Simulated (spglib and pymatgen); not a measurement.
# Ca$_{2}$TiMnO$_{6}$: a form to analyse

Space group I4/m (No. 87); a = b = 5.358 Å, c = 7.739 Å, α = β = γ = 90.00°

```json
[
 {"atom": "Ca", "site": "4d", "symmetry": "-4..", "x": "0.0000", "y": "0.5000", "z": "0.2500"},
 {"atom": "Ti", "site": "2a", "symmetry": "4/m..", "x": "0.0000", "y": "0.0000", "z": "0.0000"},
 {"atom": "Mn", "site": "2b", "symmetry": "4/m..", "x": "0.0000", "y": "0.0000", "z": "0.5000"},
 {"atom": "O", "site": "4e", "symmetry": "4..", "x": "0.0000", "y": "0.0000", "z": "0.2528"},
 {"atom": "O", "site": "8h", "symmetry": "m..", "x": "0.1974", "y": "0.3082", "z": "0.0000"}
]
```

**Question.** Treat the ions as point charges Ca +2, Ti +4, Mn +4, O -2: what are the Madelung potentials and the lattice sum per formula unit?

**Answer.** Ewald energy -370.82 eV per Ca2TiMnO6 (-35778 kJ/mol). Potentials: Ca (4d) -21.05 V, Ti (2a) -45.04 V, Mn (2b) -46.51 V, O (4e) 24.40 V, O (8h) 24.20 V (zero of potential: the cell average). This is the point-charge term alone, without repulsion, polarisation or covalency.

The structure is the DFT-relaxed one (GGA, GGA+U or r2SCAN) of Materials Project entry mp-1080507. Worked out with spglib and pymatgen to 0.01 Å.
